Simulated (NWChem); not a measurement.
C$_{2}$H$_{4}$BFN$_{2}$; SMILES FB(CC#N)N

```xyz
10

N      0.2492     2.6125     0.0000
C     -0.3553     1.6077     0.0000
C     -1.0065     0.3085     0.0000
B      0.0370    -0.9072     0.0000
N      1.4197    -0.7138     0.0000
F     -0.4757    -2.1568     0.0000
H     -1.6699     0.2137    -0.8873
H     -1.6699     0.2137     0.8873
H      1.8383     0.2175     0.0000
H      2.0864    -1.4857     0.0000
```
Atoms are numbered in this order, from 1.

Computed with NWChem. Pople sets run with spherical d functions. Structure relaxed at the PBE-D3(BJ)/def2-SVP level.

### Question
Order these runs by computing time, cheapest first, and give rough ratios: PBE0/6-31G*; PBE0/STO-3G; PBE0/6-31+G*.

### Answer
PBE0/STO-3G (1), PBE0/6-31G* (4), PBE0/6-31+G* (10). Ratios are rough, from one shared machine; the cheapest took about 2.8 core-seconds (a rough figure). What differs between the cheapest and the dearest: highest occupied level (eV) -5.74 → -8.89; orbital gap (eV) 10.03 → 8.64; dipole (D) 2.71 → 2.42.
